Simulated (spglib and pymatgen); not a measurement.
```cif
data_Al12Cu12Lu2
_chemical_formula_sum 'Lu2 Al12 Cu12'
_space_group_name_H-M_alt 'Immm'
_space_group_IT_number 71
_space_group_name_Hall '-I 2 2'
_cell_length_a 4.97882
_cell_length_b 8.49429
_cell_length_c 8.62762
_cell_angle_alpha 90.000
_cell_angle_beta 90.000
_cell_angle_gamma 90.000
loop_
_space_group_symop_operation_xyz
  'x, y, z'
  '-x, -y, -z'
  '-x, -y, z'
  'x, y, -z'
  'x, -y, -z'
  '-x, y, z'
  '-x, y, -z'
  'x, -y, z'
  'x+1/2, y+1/2, z+1/2'
  '-x+1/2, -y+1/2, -z+1/2'
  '-x+1/2, -y+1/2, z+1/2'
  'x+1/2, y+1/2, -z+1/2'
  'x+1/2, -y+1/2, -z+1/2'
  '-x+1/2, y+1/2, z+1/2'
  '-x+1/2, y+1/2, -z+1/2'
  'x+1/2, -y+1/2, z+1/2'
loop_
_atom_site_label
_atom_site_type_symbol
_atom_site_symmetry_multiplicity
_atom_site_Wyckoff_symbol
_atom_site_fract_x
_atom_site_fract_y
_atom_site_fract_z
_atom_site_occupancy
Lu1 Lu 2 a 0.00000 0.00000 0.00000 1
Al1 Al 4 i 0.00000 0.00000 0.34817 1
Al2 Al 4 g 0.00000 0.34574 0.00000 1
Al3 Al 4 j 0.50000 0.00000 0.19887 1
Cu1 Cu 8 k 0.25000 0.25000 0.25000 1
Cu2 Cu 4 h 0.50000 0.22862 0.00000 1
```

Problem. What layers does a cut along (011) meet, and what is the surface unit cell?

Solution. Surface mesh 4.979 Å × 6.546 Å, angle 112.4°, area 30.14 Å². The stacking repeats (up to a lateral shift) every 6.053 Å. Layers (atoms within 0.1 Å grouped), per mesh:

```csv
layer,height (Å),atoms,gap to next (Å)
1,0.00,Cu2 Lu,1.20
2,1.20,Al,0.18
3,1.38,Cu,0.72
4,2.10,Al2,0.93
5,3.03,Cu2,0.93
6,3.95,Al2,0.72
7,4.67,Cu,0.18
8,4.85,Al,1.20
```

The structure is the DFT-relaxed one (GGA, GGA+U or r2SCAN) of Materials Project entry mp-1222454. (spglib and pymatgen; tolerance 0.01 Å.)
